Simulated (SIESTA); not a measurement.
SIESTA run on MoTe₂ (P1, 6 atoms in the cell): self-consistent single point.

Method of the run: GGA PBE, numerical atomic orbitals DZP, PseudoDojo PBE standard norm-conserving potentials (rewritten from UPF to PSML) in SIESTA.

The change in words: atoms moved at random. Reference geometry:
```
MoTe2
1.0
    1.75824    -3.04536     0.00000
    1.75824     3.04536     0.00000
    0.00000     0.00000    13.94604
Te Mo
4 2
Direct
  0.33333   0.66667   0.87900
  0.66667   0.33333   0.37900
  0.66667   0.33333   0.12100
  0.33333   0.66667   0.62100
  0.33333   0.66667   0.25000
  0.66667   0.33333   0.75000
```

Reference input (self-consistent single point, DFT, GGA PBE, numerical atomic orbitals DZP, PseudoDojo PBE standard norm-conserving potentials (rewritten from UPF to PSML)): XC.functional = GGA; XC.authors = PBE; potentials = PseudoDojo PBE standard; PAO.BasisSize = DZP; PAO.EnergyShift = 0.01 Ry; MeshCutoff = 300 Ry; kgrid.MonkhorstPack = 6 6 2; OccupationFunction = FD; ElectronicTemperature = 0.05 eV; MaxSCFIterations = 150; SCF.Mixer.Method = Broyden; SCF.Mixer.Weight = 0.2. This run's input differs from it in these lines:

```diff
@@ -18,8 +18,8 @@
 %block AtomicCoordinatesAndAtomicSpecies
-     1.758240000    1.015120354   12.258569160  1
-     1.758240000   -1.015120354    5.285549160  1
-     1.758240000   -1.015120354    1.687470840  1
-     1.758240000    1.015120354    8.660490840  1
-     1.758240000    1.015120354    3.486510000  2
-     1.758240000   -1.015120354   10.459530000  2
+     1.732938926    1.018088545   12.294926486  1
+     1.784659314   -1.063318247    5.295325334  1
+     1.758094066   -1.068675037    1.707901789  1
+     1.734735848    1.083064367    8.658050283  1
+     1.761404832    1.011620198    3.487067842  2
+     1.777610530   -0.980779828   10.394848266  2
 %endblock AtomicCoordinatesAndAtomicSpecies
```

Output (repeated stretches shortened):

```
        iscf     Eharris(eV)        E_KS(eV)     FreeEng(eV)     dDmax    Ef(eV) dHmax(eV)
   scf:    1   -15156.023052   -15203.624861   -15203.625173  0.664075 -1.857160 20.047692
   scf:    2   -15197.660430   -15219.828302   -15219.831605  0.501100 -3.286146  6.898096
   scf:    3   -15224.333438   -15224.678176   -15224.678280  0.179897 -2.903026  3.002820
   scf:    4   -15225.114462   -15224.983641   -15224.983691  0.054276 -2.990082  1.743299
   scf:    5   -15225.214011   -15225.221629   -15225.221677  0.092335 -3.234334  1.014495
   [... 10 lines left out ...]
   scf:   16   -15225.293570   -15225.293570   -15225.293624  0.000015 -3.220557  0.000270
   scf:   17   -15225.293570   -15225.293570   -15225.293624  0.000010 -3.220559  0.000292
   scf:   18   -15225.293570   -15225.293570   -15225.293624  0.000010 -3.220570  0.000342
   scf:   19   -15225.293570   -15225.293570   -15225.293624  0.000009 -3.220569  0.000379
SCF Convergence by DM+H criterion
max |DM_out - DM_in|         :     0.0000091403
max |H_out - H_in|      (eV) :     0.0003793627
SCF cycle converged after 19 iterations

Using DM_out to compute the final energy and forces

siesta: E_KS(eV) =           -15225.2936

siesta: E_KS - E_eggbox =    -15225.2936

siesta: Atomic forces (eV/Ang):
     1    0.255290    0.160385   -0.439051
     2   -0.174855    0.350424    0.608495
     3    0.025963    0.387639   -0.945084
     4    0.397306   -0.293118   -1.413315
     5    0.143885   -0.705288    0.319527
     6   -0.643682    0.097902    1.863956
   Tot    0.003908   -0.002056   -0.005472
   Max    1.863956
   Res    0.691662    sqrt( Sum f_i^2 / 3N )
   Max    1.863956    constrained

   [... lines left out ...]
siesta: FreeEng =    -15225.293624
   [... lines left out ...]
siesta:    -0.027153    0.003185    0.003441
siesta:     0.003185   -0.019947   -0.004614
siesta:     0.003441   -0.004614   -0.032183

siesta: Cell volume =        149.347460 Ang**3

siesta: Pressure (static):
siesta:                Solid            Molecule  Units
siesta:           0.00028783          0.00022175  Ry/Bohr**3
siesta:           0.02642755          0.02036042  eV/Ang**3
siesta:          42.34159566         32.62098573  kBar
```

The run converged in 19 iterations. Against the reference run the free energy rises by 17.8 meV/atom, the pressure goes from 4.42 to 4.23 GPa, the largest force goes from 0.680 to 1.974 eV/Å and the gap on the mesh goes from 0.876 to 0.722 eV.

The starting cell has typed, rounded lattice constants, without a prior relaxation at this level. Its lattice was rescaled by a random factor within 2.5 % of one. For this run, on top of that: atoms moved at random. Spin-orbit coupling is off. Values carry the incompleteness of an atom-centred basis. With a pressure of about 4 GPa the cell is away from its equilibrium volume at this level. Forces in this geometry exceed 1 eV/Å.

Cost on one core of a shared machine: roughly 40 s.
